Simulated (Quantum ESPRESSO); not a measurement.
Rb2NaYF6, space group I4/mmm (No. 139):

```xyz
10
Lattice="0.0000 4.4683 4.6037 4.4683 0.0000 4.6037 4.4683 4.4683 0.0000" Properties=species:S:1:pos:R:3 pbc="T T T"
Rb     6.7024     6.7024     6.9055
Rb     2.2341     2.2341     2.3018
Na     4.4683     4.4683     4.6037
Y      0.0000     0.0000     0.0000
F      2.1713     4.4683     4.6037
F      6.7653     4.4683     4.6037
F      4.4683     2.1713     4.6037
F      4.4683     6.7653     4.6037
F      4.4683     4.4683     2.1894
F      4.4683     4.4683     7.0180
```
The cell was made here from a computed Materials Project entry: strained by +2 % along the cube axis and by -1 % across it, atoms relaxed (PBE without dispersion, pw.x of a modified build of Quantum ESPRESSO, symmetry kept). The parent is Rb2NaYF6 in Fm-3m; whether this form has been observed was not checked. Stability against distortions was not tested. The run has no spin polarisation.

| site | Wyckoff letter | site symmetry |
|---|---|---|
| Rb | d | -4m2 |
| Na | b | 4/mmm |
| Y | a | 4/mmm |
| F1 | h | m2m |
| F2 | e | 4mm |

Cores are frozen. Against all-electron runs on small test molecules, this scheme's |Vzz| missed by −6 to +4 % (−29 % in KF) on F. Na, Y had no test against all-electron runs.

Problem. Where does symmetry force the field gradient to vanish or to be axial, and what does PBE PAW (JTH datasets; density from pw.x of Quantum ESPRESSO, gradients reconstructed from it by a script) give?

Solution. 
```
site                                by symmetry  Vzz (a.u.)   η_Q
----  -----------------------------------------  ----------  ----
Rb    axial, η = 0 (an axis of order 3 or more)  under 0.02     –
Na    axial, η = 0 (an axis of order 3 or more)       0.064  0.00
Y     axial, η = 0 (an axis of order 3 or more)       0.127  0.00
F1                                    η is free       0.076  0.40
F2    axial, η = 0 (an axis of order 3 or more)       0.097  0.00
```
